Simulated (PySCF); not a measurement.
Gas-phase reaction: 2 InHCl2 + H2 = 2 InH2Cl + 2 Cl

Energies from PySCF (xtb for GFN2), thermal terms from the rigid-rotor harmonic-oscillator model, ideal gas at 1 bar. † marks an energy on the PBE0/def2-TZVP geometry and frequencies; other levels use their own. MP2 freezes the core. Open shells (unrestricted): Cl (multiplicity 2, electronic degeneracy 6); the rest are closed-shell singlets. GFN2 has no spin-polarisation term. Spin-orbit splitting is ignored; it lowers the true energy and changes the entropy of Cl. In: scalar-relativistic def2 core potential, no spin-orbit coupling. InHCl2, InH2Cl: computed as isolated molecules; such fragments, hydroxides, amides, oligomers or adducts are transient or little studied in the gas. MP2 isn't extrapolated to the basis-set limit; its ΔH°(298 K) is 604.5 kJ in def2-SVP and 646.2 kJ in def2-TZVPP. The harmonic model lacks anharmonicity and excited electronic states, which grow with temperature; levels with a mode under 35 cm⁻¹ are left out. Soft modes under 120 cm⁻¹ make the harmonic entropy rough for InHCl2.

```tsv
level	ΔE electronic, kJ	ΔH°(298 K), kJ	ΔS°(298 K), J/K	ΔG°(2500 K), kJ
BLYP/def2-TZVP†	598	595	131	270
GFN2-xTB	627	625	126	310
M06-2X/def2-TZVP†	655	652	131	326
MP2/def2-TZVPP†	649	646	131	321
PBE/def2-TZVP†	634	631	131	306
PBE0/def2-SVP†	611	607	131	282
ωB97M-V/def2-TZVP†	631	627	131	302
```
ΔH° is lowest at BLYP/def2-TZVP† and highest at M06-2X/def2-TZVP†. No reference value is set beside these.
